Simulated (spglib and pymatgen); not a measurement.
## Ce2ZnNi2 in Immm

Space group Immm (No. 71); a = 4.3802 Å, b = 5.4315 Å, c = 7.8723 Å, α = β = γ = 90.00°

```json
[
 {"atom": "Ce", "site": "4j", "symmetry": "mm2", "x": "0.0000", "y": "0.5000", "z": "0.1984"},
 {"atom": "Zn", "site": "2a", "symmetry": "mmm", "x": "0.0000", "y": "0.0000", "z": "0.0000"},
 {"atom": "Ni", "site": "4h", "symmetry": "m2m", "x": "0.0000", "y": "0.2418", "z": "0.5000"}
]
```

Q: List all atoms of the conventional cell.

A: 10 atoms, in fractional coordinates:

```csv
atom,x,y,z
Ce,0.0000,0.5000,0.1984
Ce,0.0000,0.5000,0.8016
Ce,0.5000,0.0000,0.3016
Ce,0.5000,0.0000,0.6984
Zn,0.0000,0.0000,0.0000
Zn,0.5000,0.5000,0.5000
Ni,0.0000,0.2418,0.5000
Ni,0.0000,0.7582,0.5000
Ni,0.5000,0.2582,0.0000
Ni,0.5000,0.7418,0.0000
```

Structure: Materials Project mp-574021, relaxed with DFT. By spglib and pymatgen, symprec 0.01 Å.
